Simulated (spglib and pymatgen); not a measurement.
Simulated powder pattern, Co Kα, λ = 1.79026 Å (kinematic, ideal powder, no thermal factors, no anomalous dispersion; the 14 strongest lines at most, above 1 %, up to 2θ = 90°):

```json
[
 {"2θ (°)": "32.88", "I/Imax (%)": "17"},
 {"2θ (°)": "33.47", "I/Imax (%)": "18"},
 {"2θ (°)": "34.67", "I/Imax (%)": "28"},
 {"2θ (°)": "37.05", "I/Imax (%)": "100"},
 {"2θ (°)": "39.79", "I/Imax (%)": "52"},
 {"2θ (°)": "39.80", "I/Imax (%)": "36"},
 {"2θ (°)": "40.30", "I/Imax (%)": "37"},
 {"2θ (°)": "40.84", "I/Imax (%)": "20"},
 {"2θ (°)": "41.86", "I/Imax (%)": "15"},
 {"2θ (°)": "44.44", "I/Imax (%)": "20"},
 {"2θ (°)": "45.93", "I/Imax (%)": "15"},
 {"2θ (°)": "47.30", "I/Imax (%)": "15"},
 {"2θ (°)": "65.00", "I/Imax (%)": "15"},
 {"2θ (°)": "70.16", "I/Imax (%)": "26"}
]
```

Problem. Pick the candidate that matches the pattern.
A) Tb6GaNi2, Immm (No. 71), a = 9.3155 Å, b = 9.5709 Å, c = 10.0040 Å, α = β = γ = 90.00°
B) Tb6NiBr10, P-1 (No. 2), a = 7.2855 Å, b = 9.0912 Å, c = 9.1145 Å, α = 108.41°, β = 97.13°, γ = 105.78°
C) Tm6Ni2Sn, Immm (No. 71), a = 9.2466 Å, b = 9.4705 Å, c = 10.0083 Å, α = β = γ = 90.00°
D) Tb6Ni2Sn, Immm (No. 71), a = 9.4686 Å, b = 9.8081 Å, c = 10.0241 Å, α = β = γ = 90.00°

Solution. D, Tb6Ni2Sn, Immm (No. 71), a = 9.4686 Å, b = 9.8081 Å, c = 10.0241 Å, α = β = γ = 90.00°

Other candidates: Tb6GaNi2, DFT-relaxed, Materials Project mp-1188114; Tb6NiBr10, DFT-relaxed, Materials Project mp-1189005; Tm6Ni2Sn, DFT-relaxed, Materials Project mp-1188573.

The structure is the DFT-relaxed one (GGA, GGA+U or r2SCAN) of Materials Project entry mp-1105993. (spglib and pymatgen; tolerance 0.01 Å.)
